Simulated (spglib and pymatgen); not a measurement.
# InPH$_{2}$O$_{5}$: a form to analyse

```
InPH2O5
1.0
    5.51573     0.00000     0.00000
   -1.64811     5.31886     0.00000
   -0.50576    -1.02658     6.55174
In H P O
2 4 2 10
Direct
  0.13910   0.73320   0.22140
  0.86090   0.26680   0.77860
  0.58040   0.62900   0.21460
  0.41960   0.37100   0.78540
  0.40640   0.35390   0.26020
  0.59360   0.64610   0.73980
  0.76550   0.12380   0.25620
  0.23450   0.87620   0.74380
  0.13980   0.66220   0.88230
  0.86020   0.33780   0.11770
  0.82200   0.87850   0.16160
  0.17800   0.12150   0.83840
  0.47210   0.06920   0.25340
  0.52790   0.93080   0.74660
  0.08410   0.77070   0.53270
  0.91590   0.22930   0.46730
  0.42070   0.53790   0.26840
  0.57930   0.46210   0.73160
```

Give the reciprocal lattice vectors (with 2π) and the volume of the Brillouin zone.

rows in 1/Å:
```
1.1391  0.3530  0.1432
0.0000  1.1813  0.1851
0.0000  0.0000  0.9590
```

Zone volume 1.291 Å⁻³.

Reduce the Γ-centred 8×6×6 Monkhorst–Pack mesh by symmetry and time reversal: how many points are left?

148 of 288.

Structure: Materials Project mp-505551, relaxed with DFT. By spglib and pymatgen, symprec 0.01 Å.
